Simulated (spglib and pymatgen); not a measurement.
Space group R-3m, hexagonal axes (No. 166); a = b = 5.213 Å, c = 11.963 Å, α = β = 90.00°, γ = 120.00°

| atom | site | symmetry | x | y | z |
|---|---|---|---|---|---|
| Tb | 6c | 3m | 0.0000 | 0.0000 | 0.3728 |
| Fe | 3a | -3m | 0.0000 | 0.0000 | 0.0000 |
| Co | 9d | .2/m | 0.5000 | 0.5000 | 0.5000 |

Task: What layers does a cut along (001) meet, and what is the surface unit cell?

Result: Surface mesh 5.213 Å × 5.213 Å, angle 120.0°, area 23.53 Å². The stacking repeats (up to a lateral shift) every 3.988 Å. Layers (atoms within 0.1 Å grouped), per mesh:

```json
[
 {"layer": "1", "height (Å)": "0.00", "atoms": "Tb", "gap to next (Å)": "0.47"},
 {"layer": "2", "height (Å)": "0.47", "atoms": "Fe", "gap to next (Å)": "0.47"},
 {"layer": "3", "height (Å)": "0.94", "atoms": "Tb", "gap to next (Å)": "1.52"},
 {"layer": "4", "height (Å)": "2.47", "atoms": "Co3", "gap to next (Å)": "1.52"}
]
```

Coordinates from mp-1217710 of the Materials Project (computed, not measured). Analysis: spglib and pymatgen, 0.01 Å.
